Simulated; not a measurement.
## YN/CaO: short-period superlattices: cost of one run

r2SCAN DFT, plane waves, PAW files. The cell holds 16 atoms.

input.yaml

```yaml
crystal:
  lattice:
    - [3.472, 0.0, 0.0]
    - [0.0, 3.472, 0.0]
    - [0.0, 0.0, 19.2536746728]
  atoms:
    - { symbol: "N", position: [0.0, 0.0, 0.0] }
    - { symbol: "Y", position: [0.5, 0.5, 0.0] }
    - { symbol: "N", position: [0.5, 0.5, 0.1269514791] }
    - { symbol: "Y", position: [0.0, 0.0, 0.1269514791] }
    - { symbol: "N", position: [0.0, 0.0, 0.2539029581] }
    - { symbol: "Y", position: [0.5, 0.5, 0.2539029581] }
    - { symbol: "N", position: [0.5, 0.5, 0.3808544372] }
    - { symbol: "Y", position: [0.0, 0.0, 0.3808544372] }
    - { symbol: O, position: [0.0, 0.0, 0.5058544372] }
    - { symbol: Ca, position: [0.5, 0.5, 0.5058544372] }
    - { symbol: O, position: [0.5, 0.5, 0.6289029581] }
    - { symbol: Ca, position: [0.0, 0.0, 0.6289029581] }
    - { symbol: O, position: [0.0, 0.0, 0.7519514791] }
    - { symbol: Ca, position: [0.5, 0.5, 0.7519514791] }
    - { symbol: O, position: [0.5, 0.5, 0.875] }
    - { symbol: Ca, position: [0.0, 0.0, 0.875] }
kpoints:
  mp_grid: { grid: [8, 8, 2] }
scf:
  occupations: { method: fixed }
  max_iter: 120
hamiltonian:
  xc: r2scan
output:
  eigenvalues: false
  forces: true
relax:
  f_tol: 0.02
  max_steps: 40
```

The run is started by

```
$ dft run input.yaml --threads 4 --pin off --max-ram 10240MiB --backend cpu --events-out ev --progress --plain --runs-dir out
```

The cutoff in use is 500 eV. For reference, a run of the same kind (12 atoms, 30 k-points, 60 bands and 4,389 plane waves; 28 SCF cycles) took 27 s and 1 GiB on the same hardware.

Q: Estimate wall time and peak memory on 4 threads of Arm Neoverse V2, shared host.

A cutoff of 500 eV is a sphere of radius 11.5 Å⁻¹, so a cell of 232 Å³ holds about V·G³/6π² = 5,892 plane waves. At two electrons a band, the 128 electrons need 64 bands, and 16 more are carried. Symmetry cuts the 8×8×2 mesh from 128 to 30 points. The run has 30 k-points, 80 bands and 5,847 plane waves. Taking the work of a cycle as k-points × spins × bands × plane waves, that is 1.8 times the reference, or 49 s at the reference's 28 cycles. The run needed 32 SCF cycles over 5 ionic steps, which makes it about 56 s. One copy of the wavefunctions takes 0.21 GiB at 16 bytes a coefficient, against 0.12 GiB in the reference; grids, projectors and work arrays come on top. Measured: about 52 s, with a peak of 1.5 GiB. The estimate holds within 25 %.

[Logs are printed without paths, hosts, clocks, repeated set-up lines and the standing remarks that a program may print on its own settings, such as how far it seeks lower states.]

[Hosts, paths, dates, database ids (printed as entryN), source tags and the programs' standing remarks are cut or masked in the printed files.]
